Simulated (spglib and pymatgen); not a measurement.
Simulated powder pattern, Co Kα, λ = 1.79026 Å (kinematic, ideal powder, no thermal factors, no anomalous dispersion; the 14 strongest lines at most, above 1 %, up to 2θ = 90°):

```
2θ (°)  I/Imax (%)
------  ----------
25.12           22
31.89           29
37.17          100
42.58           58
49.46           45
55.15          7.8
55.44           27
60.06           10
67.27           31
72.54           15
77.45           21
83.08           11
84.45           21
87.92          8.2
```

**Question.** Pick the candidate that matches the pattern.
A. GaGePt6, I-42m (No. 121), a = b = 5.5211 Å, c = 7.9523 Å, α = β = γ = 90.00°
B. LaAl2Pt3, P6/mmm (No. 191), a = b = 5.6370 Å, c = 3.9527 Å, α = β = 90.00°, γ = 120.00°
C. LaSi2Pt, Cmcm (No. 63), a = 4.3497 Å, b = 16.9155 Å, c = 4.2733 Å, α = β = γ = 90.00°
D. LaGePt, I4₁md (No. 109), a = b = 4.2794 Å, c = 15.0827 Å, α = β = γ = 90.00°

**Answer.** D, LaGePt, I4₁md (No. 109), a = b = 4.2794 Å, c = 15.0827 Å, α = β = γ = 90.00°

Other candidates: GaGePt6, DFT-relaxed, Materials Project mp-1224823; LaAl2Pt3, DFT-relaxed, Materials Project mp-1222903; LaSi2Pt, DFT-relaxed, Materials Project mp-4283.

Structure: Materials Project mp-1077797, relaxed with DFT. By spglib and pymatgen, symprec 0.01 Å.
